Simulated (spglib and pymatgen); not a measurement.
# CaH$_{4}$N$_{2}$ in P2₁/c

Space group P2₁/c (No. 14); a = 6.3432 Å, b = 7.2337 Å, c = 6.2834 Å, α = γ = 90.00°, β = 110.15°

```csv
atom,site,symmetry,x,y,z
Ca,4e,1,0.7503,0.3771,0.0024
H,4e,1,0.0687,0.5298,0.3856
H,4e,1,0.1125,0.1852,0.2445
H,4e,1,0.3718,0.2647,0.1603
H,4e,1,0.4656,0.4131,0.3608
N,4e,1,0.0253,0.6157,0.2477
N,4e,1,0.4975,0.3597,0.2242
```

List all atoms of the conventional cell.

28 atoms, in fractional coordinates:

| atom | x | y | z |
|---|---|---|---|
| Ca | 0.2497 | 0.6229 | 0.9976 |
| Ca | 0.2497 | 0.8771 | 0.4976 |
| Ca | 0.7503 | 0.1229 | 0.5024 |
| Ca | 0.7503 | 0.3771 | 0.0024 |
| H | 0.0687 | 0.5298 | 0.3856 |
| H | 0.0687 | 0.9702 | 0.8856 |
| H | 0.9313 | 0.0298 | 0.1144 |
| H | 0.9313 | 0.4702 | 0.6144 |
| H | 0.1125 | 0.1852 | 0.2445 |
| H | 0.1125 | 0.3148 | 0.7445 |
| H | 0.8875 | 0.6852 | 0.2555 |
| H | 0.8875 | 0.8148 | 0.7555 |
| H | 0.3718 | 0.2353 | 0.6603 |
| H | 0.3718 | 0.2647 | 0.1603 |
| H | 0.6282 | 0.7353 | 0.8397 |
| H | 0.6282 | 0.7647 | 0.3397 |
| H | 0.4656 | 0.0869 | 0.8608 |
| H | 0.4656 | 0.4131 | 0.3608 |
| H | 0.5344 | 0.5869 | 0.6392 |
| H | 0.5344 | 0.9131 | 0.1392 |
| N | 0.0253 | 0.6157 | 0.2477 |
| N | 0.0253 | 0.8843 | 0.7477 |
| N | 0.9747 | 0.1157 | 0.2523 |
| N | 0.9747 | 0.3843 | 0.7523 |
| N | 0.4975 | 0.1403 | 0.7242 |
| N | 0.4975 | 0.3597 | 0.2242 |
| N | 0.5025 | 0.6403 | 0.7758 |
| N | 0.5025 | 0.8597 | 0.2758 |

Structure: Materials Project mp-644307, relaxed with DFT. (spglib and pymatgen; tolerance 0.01 Å.)
